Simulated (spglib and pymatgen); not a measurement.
Simulated powder pattern, Co Kα, λ = 1.79026 Å (kinematic, ideal powder, no thermal factors, no anomalous dispersion; the 14 strongest lines at most, above 1 %, up to 2θ = 90°):

| 2θ (°) | I/Imax (%) |
|---|---|
| 47.87 | 46 |
| 48.82 | 28 |
| 49.89 | 43 |
| 49.96 | 41 |
| 50.45 | 37 |
| 51.08 | 51 |
| 51.81 | 35 |
| 52.90 | 38 |
| 54.59 | 100 |
| 55.41 | 70 |
| 56.38 | 82 |
| 56.56 | 83 |
| 56.65 | 76 |
| 56.88 | 87 |

Problem. Which structure gives this pattern?
A. NiP8W, P-31c (No. 163), a = b = 6.2259 Å, c = 8.7473 Å, α = β = 90.00°, γ = 120.00°
B. Zr2Ni12P7, P-6 (No. 174), a = b = 8.9342 Å, c = 3.5673 Å, α = β = 90.00°, γ = 120.00°
C. Ho2Ni12P7, P-6 (No. 174), a = b = 8.9597 Å, c = 3.6612 Å, α = β = 90.00°, γ = 120.00°
D. Ni16GeP5, P-1 (No. 2), a = 6.5216 Å, b = 6.6169 Å, c = 6.6981 Å, α = 98.74°, β = 102.54°, γ = 119.20°

Solution. D, Ni16GeP5, P-1 (No. 2), a = 6.5216 Å, b = 6.6169 Å, c = 6.6981 Å, α = 98.74°, β = 102.54°, γ = 119.20°

Other candidates: Ho2Ni12P7, DFT-relaxed, Materials Project mp-28412; Zr2Ni12P7, DFT-relaxed, Materials Project mp-18648; NiP8W, DFT-relaxed, Materials Project mp-1209791.

Coordinates from mp-1210211 of the Materials Project (computed, not measured). By spglib and pymatgen, symprec 0.01 Å.
